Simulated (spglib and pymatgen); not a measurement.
Space group Pnma (No. 62); a = 8.019 Å, b = 5.986 Å, c = 10.507 Å, α = β = γ = 90.00°

```csv
atom,site,symmetry,x,y,z
Rb,4c,.m.,0.1554,0.7500,0.0821
Ba,4c,.m.,0.0022,0.2500,0.3082
Mn,4c,.m.,0.2285,0.7500,0.4152
O,8d,1,0.2087,0.0120,0.8367
O,4c,.m.,0.0149,0.7500,0.4234
O,4c,.m.,0.1949,0.2500,0.0689
```

Primitive lattice vectors (Å):
```
 8.0192   0.0000   0.0000
 0.0000   5.9863   0.0000
 0.0000   0.0000  10.5071
```

Q: Compute the reciprocal basis b1, b2, b3 (a_i·b_j = 2π δ_ij).

A: rows in 1/Å:
```
0.7835  0.0000  0.0000
0.0000  1.0496  0.0000
0.0000  0.0000  0.5980
```

Zone volume 0.4918 Å⁻³.

Q: Reduce the Γ-centred 4×6×3 Monkhorst–Pack mesh by symmetry and time reversal: how many points are left?

A: 24 of 72.

The structure is the DFT-relaxed one (GGA, GGA+U or r2SCAN) of Materials Project entry mp-17445. Worked out with spglib and pymatgen to 0.01 Å.
